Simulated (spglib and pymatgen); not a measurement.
## Sc5(In2Rh)2 structure problem

Space group Pbam (No. 55); a = 7.7085 Å, b = 17.6445 Å, c = 3.3182 Å, α = β = γ = 90.00°

| atom | site | symmetry | x | y | z |
|---|---|---|---|---|---|
| Sc | 2a | ..2/m | 0.0000 | 0.0000 | 0.0000 |
| Sc | 4g | ..m | 0.2548 | 0.2209 | 0.0000 |
| Sc | 4g | ..m | 0.1251 | 0.4143 | 0.0000 |
| In | 4h | ..m | 0.2967 | 0.0673 | 0.5000 |
| In | 4h | ..m | 0.4312 | 0.3501 | 0.5000 |
| Rh | 4h | ..m | 0.0364 | 0.3058 | 0.5000 |

Which lines does a powder of this crystal give with Fe Kα radiation (λ = 1.93735 Å)?

Simulated powder pattern, Fe Kα, λ = 1.93735 Å (kinematic, ideal powder, no thermal factors, no anomalous dispersion; the 30 strongest lines at most, above 1 %, up to 2θ = 90°):

```tsv
2θ (°)	I/Imax (%)	hkl
12.61	17	(020)
29.31	37	(140)
31.84	25	(220)
33.95	58	(001)
41.29	18	(160)
42.85	18	(041)
44.79	16	(310)
45.45	100	(141)
45.80	11	(211)
46.24	62	(320)
47.23	94	(221)
47.70	56	(170)
48.95	45	(260)
49.54	41	(231)
49.66	29	(151)
52.11	9.8	(080)
55.59	9.8	(350)
58.59	26	(321)
59.83	21	(171)
60.91	19	(261)
63.66	13	(081)
66.76	10	(351)
69.88	11	(450)
71.44	28	(002)+(411)
78.74	10	(1 10 1)
80.01	15	(451)
88.05	14	(511)
89.09	11	(521)
89.43	20	(322)
89.63	9.8	(490)
```

Coordinates from mp-18645 of the Materials Project (computed, not measured). Worked out with spglib and pymatgen to 0.01 Å.
